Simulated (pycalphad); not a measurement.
Source of the numbers: pycalphad with the COST 507 light-alloy database (1999); pressure 1 atm. The database dates from 1999; later assessments differ in places, in temperatures and in the compounds included. Amounts are mole fractions of atoms.

**Question.** Give the equilibrium state of Sn-10.95Zn (at.%) at 440 K.

**Answer.** 
```
T = 440.00 K, P = 101325 Pa, N = 1 mol of atoms
G = -22884 J/mol, H = 4015 J/mol, S = 61.13 J/(mol K)  (SER reference)
chemical potentials (J/mol): Sn -23352, Zn -19075
phase             fraction      x(Sn)      x(Zn)
BCT_A5              0.8949     0.9951     0.0049
HCP_ZN              0.1051   0.000239     0.9998
```

HCP_ZN is hcp (Zn); BCT_A5 is bct (Sn).
